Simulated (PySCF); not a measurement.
Gas-phase reaction: GaBr3 + 2 GaF3 = 3 GaBr + 3 F2

Energies from PySCF, thermal terms from the rigid-rotor harmonic-oscillator model, ideal gas at 1 bar. † marks an energy on the PBE0/def2-TZVP geometry and frequencies; other levels use their own. 6-31G* has spherical d functions here. All species are closed-shell singlets. B3LYP is the form with VWN-RPA correlation. Br, Ga: all electrons, no relativistic terms. The harmonic model lacks anharmonicity and excited electronic states, which grow with temperature; levels with a mode under 35 cm⁻¹ are left out. Soft modes under 120 cm⁻¹ make the harmonic entropy rough for GaBr3.

ΔH° and ΔS° at 298 K: B3LYP/6-31G* 1819 kJ, 416 J/K; PBE/def2-SVP 1861 kJ, 412 J/K; r2SCAN/def2-TZVP† 2030 kJ, 416 J/K; LDA/def2-TZVP† 2004 kJ, 416 J/K; ωB97M-V/def2-TZVP† 1984 kJ, 416 J/K.

### Question
With the heat capacities included, give log10 K (1 bar) at 600, 1400, 1800, 2000, 2500 K from B3LYP/6-31G*, PBE/def2-SVP, r2SCAN/def2-TZVP†, LDA/def2-TZVP†, ωB97M-V/def2-TZVP†.

### Answer
```json
[
 {"T (K)": "600", "B3LYP/6-31G*": "-136.8", "PBE/def2-SVP": "-140.7", "r2SCAN/def2-TZVP†": "-155.2", "LDA/def2-TZVP†": "-152.9", "ωB97M-V/def2-TZVP†": "-151.2"},
 {"T (K)": "1400", "B3LYP/6-31G*": "-46.9", "PBE/def2-SVP": "-48.7", "r2SCAN/def2-TZVP†": "-54.8", "LDA/def2-TZVP†": "-53.9", "ωB97M-V/def2-TZVP†": "-53.1"},
 {"T (K)": "1800", "B3LYP/6-31G*": "-32.1", "PBE/def2-SVP": "-33.5", "r2SCAN/def2-TZVP†": "-38.3", "LDA/def2-TZVP†": "-37.5", "ωB97M-V/def2-TZVP†": "-36.9"},
 {"T (K)": "2000", "B3LYP/6-31G*": "-26.9", "PBE/def2-SVP": "-28.2", "r2SCAN/def2-TZVP†": "-32.5", "LDA/def2-TZVP†": "-31.8", "ωB97M-V/def2-TZVP†": "-31.3"},
 {"T (K)": "2500", "B3LYP/6-31G*": "-17.7", "PBE/def2-SVP": "-18.7", "r2SCAN/def2-TZVP†": "-22.1", "LDA/def2-TZVP†": "-21.6", "ωB97M-V/def2-TZVP†": "-21.2"}
]
```
